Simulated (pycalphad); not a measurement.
All values are pycalphad results on the COST 507 light-alloy database (1999) (1 atm), not direct measurements. The database dates from 1999; later assessments differ in places, in temperatures and in the compounds included. Phase fractions are per mole of atoms.

### Question
Give the equilibrium state of Zn-0.2539Sn (wt.%) at 680 K.

### Answer
hcp (Zn), fraction 0.981, with 0.16 Sn wt.%; liquid, fraction 0.019, with 4.8 Sn wt.%.

### Question
Give the equilibrium state of Zn-0.2539Sn (wt.%) at 300 K.

### Answer
hcp (Zn), fraction 0.999, with <0.01 Sn wt.%; bct (Sn), fraction 0.001, with 99.92 Sn wt.%.
